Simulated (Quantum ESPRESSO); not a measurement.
A self-consistent single point of MgSe (I4mm, 2 atoms in the cell) with Quantum ESPRESSO.

Computed with LDA (PZ), GBRV 1.5 ultrasoft (LDA) pseudopotentials (plane waves; Quantum ESPRESSO).

The change in words: 1 x 1 x 1 supercell, one Mg atom moved by 0.02 angstrom along z. Reference geometry:
```
CELL_PARAMETERS angstrom
      0.00000     2.74365     2.74365
      2.74365     0.00000     2.74365
      2.74365     2.74365     0.00000
ATOMIC_POSITIONS crystal
  Mg 0.00000 0.00000 0.00000
  Se 0.50000 0.50000 0.50000
```

Reference input (self-consistent single point, DFT, LDA (PZ), plane waves, GBRV 1.5 ultrasoft (LDA) pseudopotentials): ecutwfc = 40 Ry; ecutrho = 200 Ry; occupations = smearing; smearing = fermi-dirac; degauss = 0.00147 Ry; potentials = {Mg: mg_lda_v1.4.uspp.F.UPF, Se: se_lda_v1.uspp.F.UPF}; K_POINTS = automatic 8 8 8 0 0 0; conv_thr = 1e-10 Ry. This run's input differs from it in these lines:

```diff
@@ -29,3 +29,3 @@
 ATOMIC_POSITIONS crystal
-Mg    0.000000000    0.000000000    0.000000000
+Mg    0.003645000    0.003645000   -0.003645000
 Se    0.500000000    0.500000000    0.500000000
```

Output, abridged:

```
     Self-consistent Calculation

     iteration #  1     ecut=    40.00 Ry     beta= 0.70

     Threshold (ethr) on eigenvalues was too large:
     Diagonalizing with lowered threshold

     total energy              =    -168.39560536 Ry
     estimated scf accuracy    <       0.15009178 Ry

     iteration #  2     ecut=    40.00 Ry     beta= 0.70

     total energy              =    -168.43426226 Ry
     estimated scf accuracy    <       0.01993835 Ry

     iteration #  3     ecut=    40.00 Ry     beta= 0.70

     total energy              =    -168.43822186 Ry
     estimated scf accuracy    <       0.00052172 Ry

   [... 2 blocks of this kind left out ...]

     iteration #  6     ecut=    40.00 Ry     beta= 0.70

     total energy              =    -168.43828317 Ry
     estimated scf accuracy    <          4.8E-09 Ry

     iteration #  7     ecut=    40.00 Ry     beta= 0.70
     End of self-consistent calculation

     the Fermi energy is     6.8979 ev

!    total energy              =    -168.43828317 Ry
     estimated scf accuracy    <          9.4E-11 Ry
     smearing contrib. (-TS)   =      -0.00000000 Ry
     internal energy E=F+TS    =    -168.43828317 Ry

     convergence has been achieved in   7 iterations

     Forces acting on atoms (cartesian axes, Ry/au):

     atom    1 type  1   force =     0.00000000    0.00000000   -0.00146623
     atom    2 type  2   force =     0.00000000    0.00000000    0.00146623

     Total force =     0.002074     Total SCF correction =     0.000005

          total   stress  (Ry/bohr**3)                   (kbar)     P=      -32.34
  -0.00022065  -0.00000000  -0.00000000          -32.46       -0.00       -0.00
  -0.00000000  -0.00022065   0.00000000           -0.00      -32.46        0.00
   0.00000000   0.00000000  -0.00021830            0.00        0.00      -32.11

   JOB DONE.
```

The run converged in 7 iterations. Against the reference run the free energy hardly moves (within 1 meV/atom), the pressure hardly changes (-3.24 to -3.23 GPa), the largest force goes from 0.000 to 0.038 eV/Å and the gap on the mesh stays at 1.619 eV.

The starting cell has typed, rounded lattice constants, without a prior relaxation at this level. Its lattice was rescaled by up to half a per cent. For this run, on top of that: 1 x 1 x 1 supercell, one Mg atom moved by 0.02 angstrom along z. With a pressure of about -3 GPa the cell is away from its equilibrium volume at this level.
